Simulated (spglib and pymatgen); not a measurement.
```cif
data_Ba4Cu4Dy8O20
_chemical_formula_sum 'Ba4 Dy8 Cu4 O20'
_space_group_name_H-M_alt 'Pnma'
_space_group_IT_number 62
_space_group_name_Hall '-P 2ac 2n'
_cell_length_a 12.26569
_cell_length_b 5.70539
_cell_length_c 7.23372
_cell_angle_alpha 90.000
_cell_angle_beta 90.000
_cell_angle_gamma 90.000
loop_
_atom_site_label
_atom_site_type_symbol
_atom_site_symmetry_multiplicity
_atom_site_Wyckoff_symbol
_atom_site_fract_x
_atom_site_fract_y
_atom_site_fract_z
_atom_site_occupancy
Ba1 Ba 4 c 0.09607 0.75000 0.06654 1
Dy1 Dy 4 c 0.07369 0.25000 0.39575 1
Dy2 Dy 4 c 0.28680 0.25000 0.11121 1
Cu1 Cu 4 c 0.16066 0.25000 0.78027 1
O1 O 4 c 0.09942 0.25000 0.08301 1
O2 O 8 d 0.22802 0.50372 0.35338 1
O3 O 8 d 0.06834 0.00541 0.66052 1
```

Problem. With the formal charges Ba +2, Dy +3, Cu +2, O -2, give the electrostatic site potentials and the Ewald energy per formula unit.

Solution. Ewald energy -240.27 eV per BaDy2CuO5 (-23182 kJ/mol). Potentials: Ba (4c) -17.98 V, Dy (4c at 0.074, 0.250, 0.396) -31.01 V, Dy (4c at 0.287, 0.250, 0.111) -30.19 V, Cu (4c) -24.61 V, O (4c) 20.09 V, O (8d at 0.228, 0.504, 0.353) 21.60 V, O (8d at 0.068, 0.005, 0.661) 21.29 V (zero of potential: the cell average). This is the point-charge term alone, without repulsion, polarisation or covalency.

Structure: Materials Project mp-22550, relaxed with DFT. Analysis: spglib and pymatgen, 0.01 Å.
